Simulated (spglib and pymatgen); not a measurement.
An unreduced description of a crystal follows.

```cif
data_Na2Tl2
_chemical_formula_sum 'Na2 Tl2'
_space_group_name_H-M_alt 'P 1'
_space_group_IT_number 1
_cell_length_a 5.28824
_cell_length_b 5.28824
_cell_length_c 9.15950
_cell_angle_alpha 73.221
_cell_angle_beta 150.000
_cell_angle_gamma 90.000
loop_
_space_group_symop_operation_xyz
  'x, y, z'
loop_
_atom_site_label
_atom_site_type_symbol
_atom_site_fract_x
_atom_site_fract_y
_atom_site_fract_z
_atom_site_occupancy
Na1 Na 0.68678 0.35902 0.07157 1
Na2 Na 0.93678 0.10902 0.57157 1
Tl1 Tl 0.43678 0.60902 0.57157 1
Tl2 Tl 0.18678 0.85902 0.07157 1
```

Q: What is the symmetry of this crystal? Give space group, standard cell and sites.

A: Cubic, point group m-3m, Pearson symbol cF16; the primitive cell holds 4 atoms. Sites, in one of the equivalent choices of origin:

Space group Fd-3m, origin choice 1 (No. 227); a = b = c = 7.479 Å, α = β = γ = 90.00°

| atom | site | symmetry | x | y | z |
|---|---|---|---|---|---|
| Na | 8b | -43m | 0.5000 | 0.5000 | 0.5000 |
| Tl | 8a | -43m | 0.0000 | 0.0000 | 0.0000 |

Coordinates from mp-1564 of the Materials Project (computed, not measured). (spglib and pymatgen; tolerance 0.01 Å.)
